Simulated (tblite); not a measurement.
H2I2Si, triplet, at the geometry of the source list (a higher spin typed on purpose: for a closed-shell molecule this is an excited state); GFN1-xTB with ALPB(water) (tblite).

Here is a job for tblite.
```
$ tblite run mol.xyz --method gfn1 --charge 0 --spin 2 --alpb water --json tblite.json --no-restart

# file mol.xyz
5

Si    -0.00390000    -0.26580000     0.00550000
I      2.01550000     1.13410000     0.00510000
I     -1.98110000     1.19200000    -0.05340000
H     -0.03290000    -1.00430000     1.25140000
H      0.00240000    -1.05600000    -1.20860000
```

It wrote (shortened):

```
xTB calculator
 | screened Coulomb repulsion
 | Coulomb electrostatics
 |  * isotropic Klopman-Ohno-Mataga-Nishimoto electrostatics
 |  * onsite third-order electrostatics
 | DFT-D3(BJ) dispersion correction
 | Interactions (3)
 | [1] alpb/gbsa reaction field model
 | [2] cds contribution to solvation
 | [3] empirical free energy shift and standard state/solvent correction

halogen bonding energy    0.0000000000000E+00 Eh
repulsion energy          4.8687003652708E-02 Eh
dispersion energy        -2.2493232250600E-03 Eh
interaction energy       -3.0841710511150E-03 Eh
number of electrons       2.0000000000000E+01 e
integral cutoff           2.8146159136829E+01 bohr

------------------------------------------------------------
  cycle        total energy    energy error   density error
------------------------------------------------------------
      1     -10.71708878323  -1.0760442E+01   3.6104906E-01
      2     -10.69129779033   2.5790993E-02   1.9069721E-01
      3     -10.68516103377   6.1367566E-03   2.3075820E-01
      4     -10.72585367486  -4.0692641E-02   6.5078514E-02
      5     -10.72556593538   2.8773948E-04   5.8647381E-02
      6     -10.72911785575  -3.5519204E-03   4.6029620E-02
      7     -10.72941650692  -2.9865117E-04   4.3534350E-02
      8     -10.73100003153  -1.5835246E-03   2.6689455E-02
      9     -10.73204679455  -1.0467630E-03   1.1806040E-03
     10     -10.73197998812   6.6806432E-05   6.6084707E-03
     11     -10.73204340496  -6.3416848E-05   1.8100980E-03
     12     -10.73204905130  -5.6463310E-06   4.1418388E-04
     13     -10.73204935142  -3.0012421E-07   4.0600048E-05
     14     -10.73204935397  -2.5500473E-09   1.3702605E-05
------------------------------------------------------------

electronic energy        -1.0775402863347E+01 Eh
total energy             -1.0732049353970E+01 Eh

Post processing:
 | Mayer-Wiberg bond orders

[Info] JSON dump of results written to 'tblite.json'
```
